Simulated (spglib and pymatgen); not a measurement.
**DyScSb: a form to analyse**

Data:

```
CELL_PARAMETERS angstrom
      4.33373     0.00000     0.00000
      0.00000     4.33373     0.00000
      0.00000     0.00000     8.18574
ATOMIC_POSITIONS crystal
  Dy 0.00000 0.50000 0.65107
  Dy 0.50000 0.00000 0.34893
  Sc 0.00000 0.00000 0.00000
  Sc 0.50000 0.50000 0.00000
  Sb 0.00000 0.50000 0.26643
  Sb 0.50000 0.00000 0.73357
```

Question: Find the space group, the conventional cell and the occupied Wyckoff positions.

Answer: Tetragonal, point group 4/mmm, Pearson symbol tP6; the primitive cell holds 6 atoms. Sites, in one of the equivalent choices of origin:

Space group P4/nmm, origin choice 1 (No. 129); a = b = 4.3337 Å, c = 8.1857 Å, α = β = γ = 90.00°

```csv
atom,site,symmetry,x,y,z
Dy,2c,4mm,0.5000,0.0000,0.3489
Sc,2a,-4m2,0.0000,0.0000,0.0000
Sb,2c,4mm,0.0000,0.5000,0.2664
```

Structure: Materials Project mp-1018677, relaxed with DFT. Analysis: spglib and pymatgen, 0.01 Å.
